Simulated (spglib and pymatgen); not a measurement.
Dy3(Si3Ru)4: orthorhombic, a = 18.5170 Å, b = 8.1365 Å, c = 8.1371 Å, α = 90.00°, β = 90.00°, γ = 90.00°.

**Question.** Give the spacings of the planes (010) and (1 3 -1) and the angle between them.

**Answer.** d(010) = 8.137 Å, d(1 3 -1) = 2.549 Å, angle between normals 20.0°; both lie in the zone [-1 0 -1].

**Question.** Compute d for (-1 -1 2) and (101) and their interplanar angle.

**Answer.** d(-1 -1 2) = 3.571 Å, d(101) = 7.450 Å, angle between normals 43.5°; both lie in the zone [-1 3 1].

**Question.** Compute d for (2 0 -1) and (3 0 -2) and their interplanar angle.

**Answer.** d(2 0 -1) = 6.112 Å, d(3 0 -2) = 3.397 Å, angle between normals 7.9°; both lie in the zone [010].

Structure: Materials Project mp-1202318, relaxed with DFT. Worked out with spglib and pymatgen to 0.01 Å.
